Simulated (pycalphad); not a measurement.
An equivalent pycalphad script:

```python
from pycalphad import Database, equilibrium, calculate, variables as v
import numpy as np
db = Database('COST507.tdb')
comps = ['MO', 'TI', 'VA']
phases = ['BCC_A2', 'HCP_A3', 'LIQUID']
eq = equilibrium(db, comps, phases, {v.X('TI'): 0.808, v.T: np.arange(3100, 499, -100), v.P: 101325, v.N: 1}, output=['HM', 'SM'])
```

Computed with pycalphad from the COST 507 light-alloy database (1999), at 1 atm. The database dates from 1999; later assessments differ in places, in temperatures and in the compounds included. Amounts are mole fractions of atoms. Kinetics are ignored, which matters at the lower temperatures.

Results at three of the temperatures:

```
T = 3100.00 K, P = 101325 Pa, N = 1 mol of atoms
G = -254595 J/mol, H = 124540 J/mol, S = 122.30 J/(mol K)  (SER reference)
chemical potentials (J/mol): Mo -261254, Ti -253013
phase             fraction      x(Mo)      x(Ti)
LIQUID              1.0000     0.1920     0.8080
```

```
T = 2600.00 K, P = 101325 Pa, N = 1 mol of atoms
G = -195388 J/mol, H = 101799 J/mol, S = 114.30 J/(mol K)  (SER reference)
chemical potentials (J/mol): Mo -199984, Ti -194296
phase             fraction      x(Mo)      x(Ti)
LIQUID              1.0000     0.1920     0.8080
```

```
T = 1600.00 K, P = 101325 Pa, N = 1 mol of atoms
G = -94897 J/mol, H = 42936 J/mol, S = 86.15 J/(mol K)  (SER reference)
chemical potentials (J/mol): Mo -102493, Ti -93091
phase             fraction      x(Mo)      x(Ti)
BCC_A2              1.0000     0.1920     0.8080
```

Changes of the phase set, refined by bisection:

```
T (K)      phases above     phases below
------  ---------------  ---------------
2125.7           LIQUID  BCC_A2 + LIQUID
2059.6  BCC_A2 + LIQUID           BCC_A2
859.4            BCC_A2  BCC_A2 + HCP_A3
```

BCC_A2 is bcc; HCP_A3 is hcp.
